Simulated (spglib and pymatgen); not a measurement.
```cif
data_Al3Zr4
_chemical_formula_sum 'Zr4 Al3'
_space_group_name_H-M_alt 'P6/mmm'
_space_group_IT_number 191
_space_group_name_Hall '-P 6 2'
_cell_length_a 5.43807
_cell_length_b 5.43807
_cell_length_c 5.39833
_cell_angle_alpha 90.000
_cell_angle_beta 90.000
_cell_angle_gamma 120.000
loop_
_atom_site_label
_atom_site_type_symbol
_atom_site_symmetry_multiplicity
_atom_site_Wyckoff_symbol
_atom_site_fract_x
_atom_site_fract_y
_atom_site_fract_z
_atom_site_occupancy
Zr1 Zr 2 e 0.00000 0.00000 0.26033 1
Zr2 Zr 2 d 0.33333 0.66667 0.50000 1
Al1 Al 3 f 0.00000 0.50000 0.00000 1
```

### Question
Do the factor-group analysis of the Γ-point phonons.

### Answer
Point group 6/mmm, 7 atoms in the primitive cell, 21 modes. Γ = A1g + B1g + E1g + E2g + 3A2u + B1u + B2u + 4E1u + E2u. Acoustic: A2u + E1u. IR active: 2A2u + 3E1u. Raman active: A1g + E1g + E2g. Silent: B1g + B1u + B2u + E2u. (Labels as in phonopy's character tables, standard setting.)

Structure: Materials Project mp-12752, relaxed with DFT. By spglib and pymatgen, symprec 0.01 Å.
